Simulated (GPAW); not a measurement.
# 1 ML Co on Mo(001), 3 substrate layers: which magnetic order is lowest, part 2 of 2

Does 1 ML Co on Mo(001), 3 substrate layers prefer parallel or opposed moments, or none?

GPAW 26.7.0; PBE; plane waves with GPAW's PAW setups, scalar-relativistic.

So far, largest spin moment in the augmentation sphere (μB): step 2 (run 1 (ferro +)) 1.44; step 3 (start 2: antiferro q=(1/2,1/2,0) +-) 1.60.

### Step 4. Order 3, typed as antiferro q=(0,1/2,0) +-

Reversing part of the moments tests the sign of the couplings between them.

The cell is doubled to 8 atoms to hold this order. Its mesh is chosen so that both cells sample the same points.

Input file order3.py:

```python
import json
import numpy as np
from ase import Atoms
from ase.parallel import paropen, parprint
from gpaw import GPAW

atoms = Atoms(['Mo', 'Mo', 'Mo', 'Mo', 'Mo', 'Mo', 'Co', 'Co'],
    cell=[[3.14683, 0.0, 0.0],
         [0.0, 6.29366, 0.0],
         [0.0, 0.0, 18.515954]],
    scaled_positions=[[0.0, 0.0, 0.378052],
         [0.0, 0.5, 0.378052],
         [0.5, 0.25, 0.463029],
         [0.5, 0.75, 0.463029],
         [0.0, 0.0, 0.548005],
         [0.0, 0.5, 0.548005],
         [0.5, 0.25, 0.621948],
         [0.5, 0.75, 0.621948]],
    pbc=True,
    magmoms=[0.0, 0.0, 0.0, 0.0, 0.0, 0.0, 2.0, -2.0])
atoms.calc = GPAW(mode={'name': 'pw', 'ecut': 500},
    xc='PBE',
    kpts={'size': (10, 5, 1), 'gamma': True},
    occupations={'name': 'fermi-dirac', 'width': 0.05},
    convergence={'density': 1e-05, 'energy': 1e-05},
    maxiter=250,
    symmetry={'tolerance': 1e-4},
    txt='order3.txt')
e = atoms.get_potential_energy(force_consistent=True)
res = {'free_energy': e, 'energy_sigma0': atoms.get_potential_energy(), 'fermi_energy': atoms.calc.get_fermi_level()}
res['moments'] = atoms.get_magnetic_moments().tolist()
res['total'] = atoms.get_magnetic_moment()
parprint('site moments (muB):', np.round(res['moments'], 3))
parprint(f"total moment: {res['total']:.3f} muB")
parprint(f'free energy: {e:.6f} eV')
atoms.calc.write('order3.gpw')
with paropen('results.json', 'w') as f:
    json.dump(res, f)
```

Launch:

```bash
> OMP_NUM_THREADS=1 mpirun -n 4 gpaw python order3.py > order3.log
```

What it wrote:

```text
site moments (muB): [ 0.     0.     0.012 -0.012  0.     0.     1.403 -1.403]
total moment: 0.000 muB
free energy: -76.020008 eV

--- order3.txt ---
Input parameters:
  mode=PW(ecut=500),
  convergence={'density': 1e-05, 'energy': 1e-05},
  kpts=MonkhorstPack(size=(10, 5, 1), gamma=True),
  maxiter=250,
  occupations=Occupations(name='fermi-dirac', width=0.05),
  symmetry=Symmetry(tolerance=0.0001),
  xc=XC(name='PBE')
[...]
|         47 |         0.681 |     1.000 |         0.681 |     1.000 |
[...]
|         57 |         2.155 |     0.000 |         2.155 |     0.000 |
|         58 |         2.445 |     0.000 |         2.445 |     0.000 |
|         59 |         2.630 |     0.000 |         2.630 |     0.000 |
|        ... |               |           |               |           |
|         65 |         3.705 |     0.000 |         3.705 |     0.000 |

No gap
No difference between direct/indirect transitions

[key lines of the parts left out:]
Free energy:     -76.020008
Converged in 32 steps
dipole moment: (-46.984537, -46.984529, -0.096130)  # |e|*Ang
Fermi level: 1.340
```

Wall time 6.2 min (4 MPI ranks of Arm Neoverse V1, shared host); peak memory 1.8 GiB; 25 min of CPU time.

Spin moment in the augmentation sphere by atom:

```csv
atom,spin moment in the augmentation sphere (μB)
Mo1,0.00
Mo2,0.00
Mo3,0.01
Mo4,-0.01
Mo5,0.00
Mo6,0.00
Co7,1.40
Co8,-1.40
```

This step gave:

```
magnetization : 0 μB
final state   : antiferromagnetic
```

It lies 4.03 meV a seeded atom over the first start, and its largest moment is 1.40 μB against 1.44 μB.

### Step 5. Order 4, typed as no spin polarisation

This run holds no moments, which gives a state to set the others against.

Input file nospin.py:

```python
import json
import numpy as np
from ase import Atoms
from ase.parallel import paropen, parprint
from gpaw import GPAW

atoms = Atoms(['Mo', 'Mo', 'Mo', 'Co'],
    cell=[[3.14683, 0.0, 0.0],
         [0.0, 3.14683, 0.0],
         [0.0, 0.0, 18.515954]],
    scaled_positions=[[0.0, 0.0, 0.378052],
         [0.5, 0.5, 0.463029],
         [0.0, 0.0, 0.548005],
         [0.5, 0.5, 0.621948]],
    pbc=True)
atoms.calc = GPAW(mode={'name': 'pw', 'ecut': 500},
    xc='PBE',
    kpts={'size': (10, 10, 1), 'gamma': True},
    occupations={'name': 'fermi-dirac', 'width': 0.05},
    convergence={'density': 1e-05, 'energy': 1e-05},
    maxiter=250,
    symmetry={'tolerance': 1e-4},
    txt='nospin.txt')
e = atoms.get_potential_energy(force_consistent=True)
res = {'free_energy': e, 'energy_sigma0': atoms.get_potential_energy(), 'fermi_energy': atoms.calc.get_fermi_level()}
parprint(f'free energy: {e:.6f} eV')
atoms.calc.write('nospin.gpw')
with paropen('results.json', 'w') as f:
    json.dump(res, f)
```

Launch:

```bash
> OMP_NUM_THREADS=1 mpirun -n 4 gpaw python nospin.py > nospin.log
```

What it wrote:

```text
free energy: -37.904012 eV

--- nospin.txt ---
Input parameters:
  mode=PW(ecut=500),
  convergence={'density': 1e-05, 'energy': 1e-05},
  kpts=MonkhorstPack(size=(10, 10, 1), gamma=True),
  maxiter=250,
  occupations=Occupations(name='fermi-dirac', width=0.05),
  symmetry=Symmetry(tolerance=0.0001),
  xc=XC(name='PBE')

Diagonalizing LCAO Hamiltonian
Converting LCAO to pw mode
   .-------.
  /|       |
 * |       |
[...]
|          0 |       -60.098 |     2.000 |
|        ... |               |           |
|         19 |         0.070 |     2.000 |
|         20 |         0.070 |     2.000 |
|         21 |         0.181 |     2.000 |
|         22 |         0.299 |     2.000 |
[...]
|         31 |         3.492 |     0.000 |
|         32 |         3.616 |     0.000 |
|         33 |         3.616 |     0.000 |
|         34 |         4.507 |     0.000 |

No gap
No difference between direct/indirect transitions

[key lines of the parts left out:]
Free energy:     -37.904012
Converged in 20 steps
dipole moment: (-23.497117, -23.497117, -0.072847)  # |e|*Ang
Fermi level: 1.262
```

It took 40 s on 4 MPI ranks; peak memory 0.89 GiB.

Numbers from this step:

```
final state : non-magnetic (no spin polarisation)
```

It lies 110 meV a seeded atom over the first start.

### Step 6. The states side by side

These are free energies at a smearing of 0.05 eV, so its entropy term is in the differences. They are divided by the number of seeded atoms, so that cells of unlike size compare. Wavevectors q in the names are fractions of the reciprocal vectors of the first run's cell.

Orders:

```
                     start        final state  typed order kept  energy over the lowest (meV a seeded atom)  largest site moment (μB)  net moment (μB a primitive cell)  mesh matched  CPU time (s)
                   ferro +      ferromagnetic               yes                                       62.46                     1.444                             1.434           yes         434.4
antiferro q=(1/2,1/2,0) +-  antiferromagnetic               yes                                           0                     1.602                                 0           yes          2624
  antiferro q=(0,1/2,0) +-  antiferromagnetic               yes                                        66.5                     1.403                                 0           yes          1483
      no spin polarisation       non-magnetic                 -                                       172.5                         0                                 0           yes         159.1
```

### Step 7. Outcome

```yaml
lowest_state_found: antiferromagnetic (typed antiferro q=(1/2,1/2,0) +-)
largest_site_moment: 1.60 μB
next_state: ferromagnetic, 62.5 meV a seeded atom higher
energy_gained_by_spin_polarisation: 172 meV a seeded atom
```

**Reading.** The lowest state found is antiferromagnetic, reached from the start antiferro q=(1/2,1/2,0) +-, with moments up to 1.60 μB. The next state costs 62 meV a seeded atom. Only 4 starts are shown; other collinear patterns, canted and longer-period orders are not.

[Logs and program files are shortened in this print: banners, set-up blocks, solver, clock and traceback lines can be left out without a mark of their own.]

[Logs are printed without paths, hosts, clocks, repeated set-up lines and the standing remarks that a program may print on its own settings, such as how far it seeks lower states.]

[Hosts, paths, dates, database ids (printed as entryN), source tags and the programs' standing remarks are cut or masked in the printed files.]

[Where a cell is said to come from a database of computed structures, the database is the Materials Project.]
